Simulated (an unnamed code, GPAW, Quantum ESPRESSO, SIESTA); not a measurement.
# Zn2SeS (P1, 4 atoms in the cell) computed with different codes at matched settings

Self-consistent single point.

```
CELL_PARAMETERS angstrom
      3.90929     0.00000     0.00000
      0.00000     3.90929     0.00000
      0.00000     0.00000     5.52212
ATOMIC_POSITIONS crystal
  Zn 0.51062 0.98869 0.75631
  Zn 0.99391 0.50904 0.23499
  Se 0.00009 0.99796 0.50170
  S  0.49538 0.50431 0.00701
```

Shared settings, as the unnamed code writes them: kpoints.mp_grid.grid = 5 5 4; scf.occupations.method = fixed. Potentials and cutoffs stand in the table.

```csv
code,model,pressure (GPa),largest force (eV/Å),gap on the mesh (eV),cutoff
GPAW,"PBEsol+U, GPAW PAW datasets PBEsol (made by gpaw-setup)",-1.29,0.498,1.821,800 eV
unnamed code,"PBEsol+U, PAW files made with PBE",-0.34,0.517,1.614,default
SIESTA,"GGA PBEsol+U, numerical atomic orbitals TZP, PseudoDojo PBEsol standard norm-conserving potentials (rewritten from UPF to PSML)",-0.51,0.740,1.966,grid 400 Ry
Quantum ESPRESSO,"PBEsol+U, GBRV 1.5 ultrasoft (PBESOL) pseudopotentials",-0.11,0.524,1.640,50 Ry
```

Size of the force on each atom (eV/Å): Sizes of forces hide their directions.

| code | Zn1 | Zn2 | Se3 | S4 |
|---|---|---|---|---|
| GPAW | 0.498 | 0.236 | 0.354 | 0.443 |
| unnamed code | 0.517 | 0.258 | 0.384 | 0.475 |
| SIESTA | 0.740 | 0.300 | 0.506 | 0.587 |
| Quantum ESPRESSO | 0.524 | 0.264 | 0.392 | 0.484 |

Hubbard term: [{species: Zn, l: d, u_eff: 8.0}] eV.

Gaps are read on the mesh.

On the unnamed code's run: spin polarisation is off. The U value is a test value.

The spread over the programs that give each value: pressure within 1.18 GPa; largest force within 0.242 eV/Å; gap on the mesh within 0.352 eV.

SIESTA uses small atom-centred bases, whose incompleteness enters pressures, forces and empty levels differently from a plane-wave cutoff. The unnamed code's pressure is given at a fixed set of plane waves, as the other plane-wave codes print theirs; with its correction for the finite basis it is -0.27 GPa. The same U acts on different projectors in each program, which moves gaps, moments and pressures. In the gap, GPAW (by 0.181) and SIESTA (by 0.326) lie more than 0.12 eV from the median of the plane-wave programs. In the force vectors, SIESTA (by 0.227) lies more than 0.08 eV/Å from the median of the plane-wave programs.

The starting cell comes from a database of computed structures (which also holds hypothetical and non-ambient phases and stackings), without a prior relaxation at this level. Its atoms were displaced at random from the sites of space group no. 115.

Keys are those of the unnamed code.
